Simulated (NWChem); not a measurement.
C=CC[SiH2]F (C3H7FSi), optimised at PBE0/def2-SVP with NWChem:

| Property | Result |
|---|---|
| highest occupied level (eV) | -7.36 |
| orbital gap (eV) | 7.33 |
| dipole (D) | 1.48 |

All stand in one matching conformer (torsions within 35°), which need not be the lowest. For one or both, no frequency run checked for a minimum.

Task: One F atom is replaced by H, giving C(C[SiH3])=C (C3H8Si), optimised at the same level. How do these values move?

Result: 
```csv
quantity,new value,change
highest occupied level (eV),-7.14,+0.22
orbital gap (eV),7.44,+0.11
dipole (D),0.52,-0.96
```
